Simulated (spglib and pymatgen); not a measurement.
The cell below is in an arbitrary setting: basis, origin, orientation and order of atoms are not standard.

```
CELL_PARAMETERS angstrom
     -2.62609    10.37801     0.51233
     -3.83908     8.00029     4.05502
      8.66189    -6.89795    -1.66387
ATOMIC_POSITIONS crystal
  Ag 0.77124 0.21182 0.13168
  Ag 0.77124 0.86582 0.63168
  Ag 0.27124 0.54433 0.63168
  Ag 0.77124 0.22284 0.63168
  Ag 0.77124 0.87684 0.13168
  Al 0.27124 0.53746 0.37845
  Al 0.27124 0.54433 0.13168
  Al 0.27124 0.04392 0.88491
  Al 0.27124 0.55120 0.88491
  Al 0.27124 0.04474 0.37845
  Eu 0.77124 0.54433 0.63168
  Eu 0.77124 0.54433 0.13168
```

Q: Determine the space group and list the independent atoms.

A: Orthorhombic, point group mmm, Pearson symbol oP12; the primitive cell holds 12 atoms. Sites, in one of the equivalent choices of origin:

Space group Pmmm (No. 47); a = 4.4357 Å, b = 5.4947 Å, c = 9.7563 Å, α = 90.00°, β = 90.00°, γ = 90.00°

| atom | site | symmetry | x | y | z |
|---|---|---|---|---|---|
| Eu | 1e | mmm | 0.0000 | 0.5000 | 0.0000 |
| Eu | 1c | mmm | 0.0000 | 0.0000 | 0.5000 |
| Al | 1b | mmm | 0.5000 | 0.0000 | 0.0000 |
| Al | 4v | m.. | 0.5000 | 0.2468 | 0.2536 |
| Ag | 2r | mm2 | 0.0000 | 0.5000 | 0.3215 |
| Ag | 2q | mm2 | 0.0000 | 0.0000 | 0.1675 |
| Ag | 1h | mmm | 0.5000 | 0.5000 | 0.5000 |

Structure: Materials Project mp-1225828, relaxed with DFT. Worked out with spglib and pymatgen to 0.01 Å.
